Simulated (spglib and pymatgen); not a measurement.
## Sr$_{3}$Ta$_{2}$ZnO$_{9}$ in P-3m1

```cif
data_O9Sr3Ta2Zn
_chemical_formula_sum 'Sr3 Ta2 Zn1 O9'
_space_group_name_H-M_alt 'P-3m1'
_space_group_IT_number 164
_space_group_name_Hall '-P 3 2"'
_cell_length_a 5.72531
_cell_length_b 5.72531
_cell_length_c 7.07414
_cell_angle_alpha 90.000
_cell_angle_beta 90.000
_cell_angle_gamma 120.000
loop_
_atom_site_label
_atom_site_type_symbol
_atom_site_symmetry_multiplicity
_atom_site_Wyckoff_symbol
_atom_site_fract_x
_atom_site_fract_y
_atom_site_fract_z
_atom_site_occupancy
Sr1 Sr 1 a 0.00000 0.00000 0.00000 1
Sr2 Sr 2 d 0.66667 0.33333 0.33781 1
Ta1 Ta 2 d 0.33333 0.66667 0.17650 1
Zn1 Zn 1 b 0.00000 0.00000 0.50000 1
O1 O 3 e 0.00000 0.50000 0.00000 1
O2 O 6 i 0.16965 0.33929 0.32322 1
```

Task: How many optical modes are there at Γ, of which symmetry, and which show in IR and Raman spectra?

Result: Point group -3m, 15 atoms in the primitive cell, 45 modes. Γ = 4A1g + A2g + 5Eg + 2A1u + 8A2u + 10Eu. Acoustic: A2u + Eu. IR active: 7A2u + 9Eu. Raman active: 4A1g + 5Eg. Silent: A2g + 2A1u. (Labels as in phonopy's character tables, standard setting.)

Task: State what symmetry allows for the dielectric, piezoelectric and elastic tensors.

Result: 
| Quantity | Result |
|---|---|
| Point group | -3m |
| Centre of inversion | yes |
| Chiral (Sohncke) group | no |
| Spontaneous polarisation | forbidden |
| Dielectric tensor | 2 independent; non-zero ε11, ε22, ε33 |
| Piezoelectric tensor | all zero |
| Elastic tensor | 6 independent; non-zero C11, C12, C13, C14, C22, C23, C24, C33, C44, C55, C56, C66 |

(Cartesian frame: a along x, b in the xy plane; Voigt indices.)

Structure: Materials Project mp-1103389, relaxed with DFT. Analysis: spglib and pymatgen, 0.01 Å.
